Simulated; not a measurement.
**KSrCeSbO6 (F-43m): how G0W0 depends on its starting point**

One-shot GW is not self-consistent; how far does the start matter for KSrCeSbO6 (F-43m)?

Method: G0W0 on several functionals, plane waves, PAW.

Most raw output is cut from this account.

In doubt: one-shot GW on d or f shells is unsure, so the values of those runs are not to be relied on; masses and optical values from hybrid runs of this build are listed as unsure, which bears on the screening that GW takes from such a start.

## (1) Starting point

The structure is cubic, space group F-43m (No. 216). The conventional cell has a = 8.464 Å, b = 8.464 Å, c = 8.464 Å, α = 90.00°, β = 90.00°, γ = 90.00°. Nearest to K lie 12 O at 2.99 Å. Nearest to Sr lie 12 O at 2.99 Å. Ce has 6 O at 2.22 Å nearest. Nearest to Sb lie 6 O at 2.01 Å. Nearest to O lie 1 Sb at 2.01 Å and 1 Ce at 2.22 Å and 2 Sr at 2.99 Å and 2 K at 2.99 Å. Farther neighbours and most contacts between anions are not listed.

Coordinates:

```cif
data_structure
_symmetry_space_group_name_H-M 'F-43m'
_symmetry_Int_Tables_number 216
_cell_length_a 8.4643
_cell_length_b 8.4643
_cell_length_c 8.4643
_cell_angle_alpha 90.000
_cell_angle_beta 90.000
_cell_angle_gamma 90.000
_cell_volume 606.43
loop_
_atom_site_label
_atom_site_type_symbol
_atom_site_symmetry_multiplicity
_atom_site_Wyckoff_symbol
_atom_site_fract_x
_atom_site_fract_y
_atom_site_fract_z
_atom_site_occupancy
K1 K 4 c 0.25000 0.25000 0.25000 1
Sr1 Sr 4 d 0.25000 0.25000 0.75000 1
Ce1 Ce 4 a 0.00000 0.00000 0.00000 1
Sb1 Sb 4 b 0.50000 0.00000 0.00000 1
O1 O 24 f 0.26259 0.00000 0.00000 1
```

The cell and positions are those that the Materials Project relaxed with its own functionals (PBE, PBE+U or r2SCAN), kept fixed. Spin-orbit coupling is left out unless a step names it.

## (2) G0W0 on PBE

G0W0 replaces the xc potential by the self-energy, built once from these orbitals. Only a window of levels is corrected, while the sums run over the empty bands that the input names. This step takes PAW set soft_1 files.

This step: G0W0 on PBE, plane waves, PAW; PAW set soft_1.

Input file input.yaml:

```yaml
crystal:
  lattice:
    - [0.0, 4.23216437, 4.23216437]
    - [4.23216437, 0.0, 4.23216437]
    - [4.23216437, 4.23216437, 0.0]
  atoms:
    - { symbol: K, position: [0.75, 0.75, 0.75] }
    - { symbol: Sr, position: [0.25, 0.25, 0.25] }
    - { symbol: Ce, position: [0.0, 0.0, 0.0] }
    - { symbol: Sb, position: [0.5, 0.5, 0.5] }
    - { symbol: O, position: [0.73740685, 0.26259315, 0.26259315] }
    - { symbol: O, position: [0.26259315, 0.73740685, 0.73740685] }
    - { symbol: O, position: [0.73740685, 0.73740685, 0.26259315] }
    - { symbol: O, position: [0.26259315, 0.26259315, 0.73740685] }
    - { symbol: O, position: [0.26259315, 0.73740685, 0.26259315] }
    - { symbol: O, position: [0.73740685, 0.26259315, 0.73740685] }
kpoints:
  mp_grid: { grid: [4, 4, 4] }
hamiltonian:
  xc: pbe
  pseudopotentials: { kind: paw, paw: { folder: soft_1 } }
scf:
  occupations: { method: fixed }
gw:
  n_empty_bands: 831
  ecut_chi: 180.0
  qp_bands: [v3, c3]
  qp_kpoints: band_edges
  screening: { model: contour_deformation }
```

Command:

```sh
$ dft run input.yaml --threads 2 --pin off --max-ram 92160MiB --backend cuda --events-out ev --progress --plain --runs-dir out --devices 1 --max-vram 13GiB
```

It took 86 s on 1 × NVIDIA H100 80GB HBM3 (shared by 6 runs) with 2 threads of AMD EPYC 7R13 (Zen 3), shared host; peak memory 2.6 GiB; 2.3 min of CPU time.

Numbers from this step:

- bands summed: 872
- RPA ε∞ on this mesh (eigenvalues): 4.517, 4.517, 4.517
- plane waves in the screening matrix: 869
- q-points in the mesh: 64
- G0W0 gap on the mesh: 4.454 eV
- k of the valence top: 0, 0, 0
- k of the conduction bottom: 0, 0, 0
- starting gap on the mesh: 1.923 eV
- Z at the valence top: 0.7121
- Z at the conduction bottom: 0.5658
- least direct G0W0 gap on the computed points: 4.454 eV

The gap on the mesh goes from 1.92 eV to 4.45 eV, a correction of +2.53 eV. The program marks an edge row as in doubt. Between the two edge states, bare exchange in place of the xc potential would open the gap by 20.28 eV, and correlation takes back 17.75 eV.

## (3) G0W0 on HSE06

One-shot GW remembers its start. Another functional's orbitals and levels show by how much.

This step: G0W0 on HSE06, plane waves, PAW; PAW set soft_1.

Changes to input.yaml since step 2:

```diff
@@ -19,3 +19,3 @@
 hamiltonian:
-  xc: pbe
+  xc: hse06
   pseudopotentials: { kind: paw, paw: { folder: soft_1 } }
```

Run time: 2 min. Hardware: 1 × NVIDIA H100 80GB HBM3 (shared by 6 runs) with 2 threads; peak memory 2.9 GiB; 2.6 min of CPU time.

Numbers from this step:

* bands summed: 872
* RPA ε∞ on this mesh (eigenvalues): 3.444, 3.444, 3.444
* plane waves in the screening matrix: 869
* q-points in the mesh: 64
* G0W0 gap on the mesh: 5.286 eV
* k of the valence top: 0, 0, 0
* k of the conduction bottom: 0, 0, 0
* starting gap on the mesh: 3.792 eV
* Z at the valence top: 0.7663
* Z at the conduction bottom: 0.6451
* least direct G0W0 gap on the computed points: 5.286 eV

Against the run with 4×4×4 mesh, 831 empty bands, screening to 180 eV, PAW set soft_1 files on PBE, the gap moves by +0.83 eV, while the start moved by +1.87 eV.

## (4) G0W0 on PBE0

This step: G0W0 on PBE0, plane waves, PAW; PAW set soft_1.

Changes to input.yaml since step 3:

```diff
@@ -19,3 +19,3 @@
 hamiltonian:
-  xc: hse06
+  xc: pbe0
   pseudopotentials: { kind: paw, paw: { folder: soft_1 } }
```

It took 2.2 min on 1 × NVIDIA H100 80GB HBM3 (shared by 6 runs) with 2 threads; peak memory 3 GiB.

Numbers from this step:

| Property | Result |
| --- | --- |
| bands summed | 872 |
| RPA ε∞ on this mesh (eigenvalues) | 3.257, 3.257, 3.257 |
| plane waves in the screening matrix | 869 |
| G0W0 gap on the mesh | 5.715 eV |
| k of the valence top | 0, 0, 0 |
| k of the conduction bottom | 0, 0, -0.5 |
| starting gap on the mesh | 4.565 eV |
| least direct G0W0 gap on the computed points | 5.743 eV |

Against the run with 4×4×4 mesh, 831 empty bands, screening to 180 eV, PAW set soft_1 files on HSE06, the gap moves by +0.43 eV, while the start moved by +0.77 eV.

## (5) The starts together

All on the 4×4×4 mesh with 831 empty bands and screening to 180 eV. Times are wall times on 1 × NVIDIA H100 80GB HBM3 (shared by 6 runs) with 2 threads of AMD EPYC 7R13 (Zen 3), shared host, good to a factor of about two.

| start | starting gap (eV) | shift (eV) | G0W0 gap (eV) | RPA ε∞ (harmonic mean) | Z (valence, conduction) | time |
| --- | --- | --- | --- | --- | --- | --- |
| PBE | 1.92 | +2.53 | 4.45 | 4.52 | 0.71, 0.57 | 86 s |
| HSE06 | 3.79 | +1.49 | 5.29 | 3.44 | 0.77, 0.65 | 2 min |
| PBE0 | 4.57 | +1.15 | 5.72 | 3.26 | 0.78, 0.69 | 2.2 min |

How the two edges are built up, in eV (the quasiparticle level is the starting level plus Σx plus Σc less Vxc):

| run | edge | start | Σx | Σc | Vxc | Z | QP |
| --- | --- | --- | --- | --- | --- | --- | --- |
| PBE | valence top | 7.87 | -25.97 | 4.68 | -20.63 | 0.71 | 7.20 |
| PBE | conduction bottom | 9.79 | -22.54 | -13.07 | -37.48 | 0.57 | 11.66 |
| HSE06 | valence top | 6.79 | -26.01 | 4.15 | -21.78 | 0.77 | 6.70 |
| HSE06 | conduction bottom | 10.66 | -22.11 | -10.67 | -34.11 | 0.65 | 11.99 |
| PBE0 | valence top | 6.39 | -26.01 | 3.99 | -22.18 | 0.78 | 6.56 |
| PBE0 | conduction bottom | 10.96 | -23.22 | -8.96 | -33.49 | 0.69 | 12.27 |

For a hybrid start, Vxc holds its share of exact exchange. Where G0W0 reorders the edges (HSE06), the two states listed lie further apart at the start than the starting gap.

## (6) Results

```yaml
g0w0_pbe: 4.45 eV (start 1.92 eV)
g0w0_hse06: 5.29 eV (start 3.79 eV)
g0w0_pbe0: 5.72 eV (start 4.57 eV)
known_limits: not at the basis limit; f levels unsure; no spin polarisation; f levels unsure; no spin-orbit coupling
```

What this shows: The starting gaps span 2.64 eV and the G0W0 gaps 1.26 eV. Between PBE and PBE0, 1.26 eV of the 2.64 eV survives, 48 %. PBE0 screens less than PBE (ε∞ 3.26 against 4.52). Of the 1.26 eV by which its G0W0 gap is higher, the correlation part gives +4.79 eV, and exchange with the one-particle terms, which follow the orbitals, −3.53 eV. The smallest correction, +1.15 eV, is on PBE0, the start nearest to reproducing itself. Bands and cutoff are finite, so the gap is not at the basis limit. The miss can reach some tenths of an eV and take either sign; the mesh is an error of its own. Empty 4f levels lie among the conduction bands. Their place in the start is unsure; it enters the screening, and the edge itself where they lie low. The runs have no spin polarisation. For a closed low-spin shell that is the natural state; where a d or f shell is open it is a constraint, and the gap is then not the crystal's own. The compound holds f electrons or empty f levels, where one-shot G0W0 is unsure. The many-body steps are scalar-relativistic: spin-orbit coupling is not in them. The program marks a band-edge row as in doubt, so the gap is less sure than its digits.

[Paths, hosts, dates, memory and timing lines, banners, echoed tables and standing remarks are left out of the program output.]

[Logs are printed without paths, hosts, clocks, repeated set-up lines and the standing remarks that a program may print on its own settings, such as how far it seeks lower states.]

[Runs of the session that timed out or met a known fault of the program may be left out.]

[Cells called generated may have been cut or substituted from an entry of the Crystallography Open Database or the Materials Project.]

[Hosts, paths, dates, database ids (printed as entryN), source tags and the programs' standing remarks are cut or masked in the printed files.]
